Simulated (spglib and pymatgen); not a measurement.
**HfFe₂ in Fd-3m**

Space group Fd-3m, origin choice 1 (No. 227); a = b = c = 7.019 Å, α = β = γ = 90.00°

```json
[
 {"atom": "Hf", "site": "8a", "symmetry": "-43m", "x": "0.0000", "y": "0.0000", "z": "0.0000"},
 {"atom": "Fe", "site": "16d", "symmetry": ".-3m", "x": "0.6250", "y": "0.6250", "z": "0.6250"}
]
```

Question: Generate every atomic position in the conventional cell.

Answer: 24 atoms, in fractional coordinates:

| atom | x | y | z |
|---|---|---|---|
| Hf | 0.0000 | 0.0000 | 0.0000 |
| Hf | 0.0000 | 0.5000 | 0.5000 |
| Hf | 0.2500 | 0.2500 | 0.2500 |
| Hf | 0.2500 | 0.7500 | 0.7500 |
| Hf | 0.5000 | 0.0000 | 0.5000 |
| Hf | 0.5000 | 0.5000 | 0.0000 |
| Hf | 0.7500 | 0.2500 | 0.7500 |
| Hf | 0.7500 | 0.7500 | 0.2500 |
| Fe | 0.1250 | 0.1250 | 0.6250 |
| Fe | 0.1250 | 0.3750 | 0.8750 |
| Fe | 0.1250 | 0.6250 | 0.1250 |
| Fe | 0.1250 | 0.8750 | 0.3750 |
| Fe | 0.3750 | 0.1250 | 0.8750 |
| Fe | 0.3750 | 0.3750 | 0.6250 |
| Fe | 0.3750 | 0.6250 | 0.3750 |
| Fe | 0.3750 | 0.8750 | 0.1250 |
| Fe | 0.6250 | 0.1250 | 0.1250 |
| Fe | 0.6250 | 0.3750 | 0.3750 |
| Fe | 0.6250 | 0.6250 | 0.6250 |
| Fe | 0.6250 | 0.8750 | 0.8750 |
| Fe | 0.8750 | 0.1250 | 0.3750 |
| Fe | 0.8750 | 0.3750 | 0.1250 |
| Fe | 0.8750 | 0.6250 | 0.8750 |
| Fe | 0.8750 | 0.8750 | 0.6250 |

Coordinates from mp-333 of the Materials Project (computed, not measured). Worked out with spglib and pymatgen to 0.01 Å.
